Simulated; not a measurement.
Run on CsAu (Pm-3m, 2 atoms in the cell): relaxation of cell and atoms.

Level of theory: PBEsol, default PAW files made with PBE (plane waves).

```yaml
crystal:
  lattice:
    - [4.18306, 0.00000, 0.00000]
    - [0.00000, 4.18306, 0.00000]
    - [0.00000, 0.00000, 4.18306]
  atoms:
    - { symbol: Cs, position: [0.00000, 0.00000, 0.00000] }
    - { symbol: Au, position: [0.50000, 0.50000, 0.50000] }
```

Reference input (self-consistent single point, DFT, PBEsol, plane waves, default PAW files made with PBE): basis.ecutwfc = 30.9 Ry; kpoints.mp_grid.grid = 6 6 6; hamiltonian.xc = pbesol; hamiltonian.pseudopotentials = {kind: paw} (the program's default PAW files); scf.occupations.method = fermi_dirac; scf.occupations.width = 0.0037 Ry. This run's input differs from it in these lines:

```diff
@@ -18,2 +18,4 @@
   occupations: { method: fermi_dirac, width: 0.0037 Ry }
+relax:
+  cell: {}
 output:
```

The program printed (abridged):

```
   [... SCF lines of the steps left out ...]
relax step   1: F+E_penalty+E_count = -18593.23314390 eV  Δ(F+E_penalty+E_count) = +0.000e0 eV  max|allowed force component| = 9.295e-29 eV/Å  Δτ_max = 0.0000 Å  P = -0.204 GPa  Ω = 73.195 Å³  (6 SCF iters, dr2 threshold 1.00e-7 eV, accepted)
relax step   2: F+E_penalty+E_count = -18593.23356935 eV  Δ(F+E_penalty+E_count) = -4.254e-4 eV  max|allowed force component| = 1.030e-29 eV/Å  Δτ_max = 0.0000 Å  P = -0.129 GPa  Ω = 72.809 Å³  energy of the carried Pulay correction = +2.315e-5 eV  [...]
relax step   3: F+E_penalty+E_count = -18593.23387247 eV  Δ(F+E_penalty+E_count) = -3.031e-4 eV  max|allowed force component| = 3.149e-30 eV/Å  Δτ_max = 0.0000 Å  P = +0.003 GPa  Ω = 72.150 Å³  energy of the carried Pulay correction = +6.299e-5 eV  [...]
relax step   4: F+E_penalty+E_count = -18593.23380879 eV  Δ(F+E_penalty+E_count) = +6.367e-5 eV  max|allowed force component| = 9.417e-30 eV/Å  Δτ_max = 0.0000 Å  P = +0.004 GPa  Ω = 72.150 Å³  stress off target by 3.90e-3 GPa  SCF on the basis [...]
basis re-selected at this cell: Δ(F+E_penalty+E_count) = +6.367e-5 eV, ΔP = +0.001 GPa vs the last step
the relaxation is at rest under the 48 symmetry operations that the run kept from its start: a minimum is not shown …
Free energy (F): -18593.233809 eV
Internal energy: -18593.233803 eV  (E = F + TS)
E sigma→0 (E₀):  -18593.233806 eV
Entropy (-TS):   -0.000006 eV (-0.003 meV/atom)
Fermi energy:    8.145358 eV
--- Forces (eV/Å), atoms counted from 1 ---
  atom   1  Cs     0.00000000    -0.00000000     0.00000000
   [... lines left out ...]
to start a new deck from the relaxed geometry:
  cell:  # Å, volume = 72.1496 Å³
    - [4.163046547879502, -9.729958573206346e-35, 7.2222372914521344e-34]
    - [-9.729958573206346e-35, 4.163046547879502, 0.0]
    - [2.0864241064195054e-34, 0.0, 4.163046547879502]
  atoms:
    - { symbol: Cs, position: [1.918382264568633e-36, -1.9183822612186967e-36, -9.591911306093483e-37] }
    - { symbol: Au, position: [0.5, 0.5, 0.5] }
```

The run converged. 

Summary of the result:
* **Free energy E − TS (on the zero of these files)**: -18593.2338 eV
* **Gap on the k-point mesh**: 0.79 eV
* **Pressure**: 0.00 GPa
* **Final cell**: a = b = c = 4.1630 Å, α = β = γ = 90.00°
* **Final volume per atom**: 36.07 Å³
* **Relaxation steps**: 4

The starting cell comes from a database of computed structures (which also holds hypothetical and non-ambient phases and stackings), without a prior relaxation at this level. Its lattice was rescaled by a random factor within 2.5 % of one. Spin-orbit coupling is off. The relaxation keeps the symmetry of its start, so its end need not be a minimum. The program's pressure includes its estimate of the finite-basis (Pulay) stress.

Keys are those of the program.
